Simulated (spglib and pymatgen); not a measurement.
Simulated powder pattern, Cu Kα, λ = 1.54184 Å (kinematic, ideal powder, no thermal factors, no anomalous dispersion; the 14 strongest lines at most, above 1 %, up to 2θ = 90°):

| 2θ (°) | I/Imax (%) |
|---|---|
| 30.50 | 100 |
| 34.69 | 13 |
| 35.69 | 22 |
| 50.62 | 32 |
| 51.36 | 16 |
| 59.59 | 16 |
| 60.92 | 29 |
| 63.47 | 10 |
| 75.59 | 5.0 |
| 82.50 | 13 |
| 83.65 | 6.2 |
| 84.19 | 5.8 |
| 85.92 | 4.8 |
| 86.50 | 4.5 |

**Question.** Which structure gives this pattern?
A. HfO2, P4₂/nmc, origin choice 1 (No. 137), a = b = 3.5580 Å, c = 5.1719 Å, α = β = γ = 90.00°
B. Hf3N4, Pnma (No. 62), a = 9.7573 Å, b = 3.2258 Å, c = 10.6589 Å, α = β = γ = 90.00°
C. HfI4, C2/c (No. 15), a = 12.1837 Å, b = 12.1484 Å, c = 13.0725 Å, α = γ = 90.00°, β = 116.06°

**Answer.** A, HfO2, P4₂/nmc, origin choice 1 (No. 137), a = b = 3.5580 Å, c = 5.1719 Å, α = β = γ = 90.00°

Other candidates: HfI4, DFT-relaxed, Materials Project mp-569059; Hf3N4, DFT-relaxed, Materials Project mp-776470.

Structure: Materials Project mp-1018721, relaxed with DFT. By spglib and pymatgen, symprec 0.01 Å.
